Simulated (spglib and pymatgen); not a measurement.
LiO$_{8}$ in C2

Space group C2 (No. 5); a = 8.1448 Å, b = 6.0963 Å, c = 5.0220 Å, α = γ = 90.00°, β = 126.35°

| atom | site | symmetry | x | y | z |
|---|---|---|---|---|---|
| Li | 2b | 2 | 0.5000 | 0.2519 | 0.5000 |
| O | 4c | 1 | 0.0533 | 0.2644 | 0.1523 |
| O | 4c | 1 | 0.0612 | 0.7370 | 0.1554 |
| O | 4c | 1 | 0.2524 | 0.0158 | 0.1598 |
| O | 4c | 1 | 0.1430 | 0.0236 | 0.8496 |

How many optical modes are there at Γ, of which symmetry, and which show in IR and Raman spectra?

Point group 2, 9 atoms in the primitive cell, 27 modes. Γ = 13A + 14B. Acoustic: A + 2B. IR active: 12A + 12B. Raman active: 12A + 12B. Silent: none. (Labels as in phonopy's character tables, standard setting.)

Which tensor components does the point group allow?


- Point group: 2
- Centre of inversion: no
- Chiral (Sohncke) group: yes
- Spontaneous polarisation: allowed, components y
- Dielectric tensor: 4 independent; non-zero ε11, ε22, ε33, ε13
- Piezoelectric tensor: 8 independent; non-zero d14, d16, d21, d22, d23, d25, d34, d36
- Elastic tensor: 13 independent; non-zero C11, C12, C13, C15, C22, C23, C25, C33, C35, C44, C46, C55, C66

(Cartesian frame: b along y, a along x; Voigt indices.)

Coordinates from mp-1235185 of the Materials Project (computed, not measured). (spglib and pymatgen; tolerance 0.01 Å.)
